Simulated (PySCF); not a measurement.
Gas-phase reaction: ZnBr2 + 2 F2 = ZnF2 + 2 BrF

Computed with PySCF and rigid-rotor harmonic-oscillator thermochemistry at 1 bar. † marks an energy on the PBE0/def2-TZVP geometry and frequencies. All species are closed-shell singlets. B3LYP is the form with VWN-RPA correlation. Br, Zn: all electrons, no relativistic terms. The harmonic model lacks anharmonicity and excited electronic states, which grow with temperature; levels with a mode under 35 cm⁻¹ are left out. Soft modes under 120 cm⁻¹ make the harmonic entropy rough for ZnBr2.

ΔH° and ΔS° at 298 K: B3LYP/def2-TZVP† -437 kJ, 6 J/K; BLYP/def2-TZVP† -435 kJ, 6 J/K; HF/def2-TZVP† -447 kJ, 6 J/K.

With the heat capacities included, give log10 K (1 bar) at 500, 600, 1400, 1800, 2500 K from B3LYP/def2-TZVP†, BLYP/def2-TZVP†, HF/def2-TZVP†.


```json
[
 {"T (K)": "500", "B3LYP/def2-TZVP†": "46.0", "BLYP/def2-TZVP†": "45.8", "HF/def2-TZVP†": "47.0"},
 {"T (K)": "600", "B3LYP/def2-TZVP†": "38.4", "BLYP/def2-TZVP†": "38.2", "HF/def2-TZVP†": "39.2"},
 {"T (K)": "1400", "B3LYP/def2-TZVP†": "16.6", "BLYP/def2-TZVP†": "16.6", "HF/def2-TZVP†": "17.0"},
 {"T (K)": "1800", "B3LYP/def2-TZVP†": "13.0", "BLYP/def2-TZVP†": "13.0", "HF/def2-TZVP†": "13.3"},
 {"T (K)": "2500", "B3LYP/def2-TZVP†": "9.5", "BLYP/def2-TZVP†": "9.4", "HF/def2-TZVP†": "9.7"}
]
```
